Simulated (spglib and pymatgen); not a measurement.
Space group Fd-3m, origin choice 1 (No. 227); a = 8.131 Å, b = 8.131 Å, c = 8.131 Å, α = 90.00°, β = 90.00°, γ = 90.00°

| atom | site | symmetry | x | y | z |
|---|---|---|---|---|---|
| Zr | 8b | -43m | 0.5000 | 0.5000 | 0.5000 |
| Ti | 16c | .-3m | 0.1250 | 0.1250 | 0.1250 |
| H | 32e | .3m | 0.3557 | 0.3557 | 0.3557 |

Q: What layers does a cut along (110) meet, and what is the surface unit cell?

A: Surface mesh 5.750 Å × 8.131 Å, angle 90.0°, area 46.75 Å². The stacking repeats (up to a lateral shift) every 2.875 Å. Layers (atoms within 0.1 Å grouped), per mesh:

```
layer  height (Å)       atoms  gap to next (Å)
-----  ----------  ----------  ---------------
1            0.00          H2             0.22
2            0.22         Ti2             0.22
3            0.44          H2             1.22
4            1.66  Zr2 H4 Ti2             1.22
```

Structure: Materials Project mp-690799, relaxed with DFT. By spglib and pymatgen, symprec 0.01 Å.
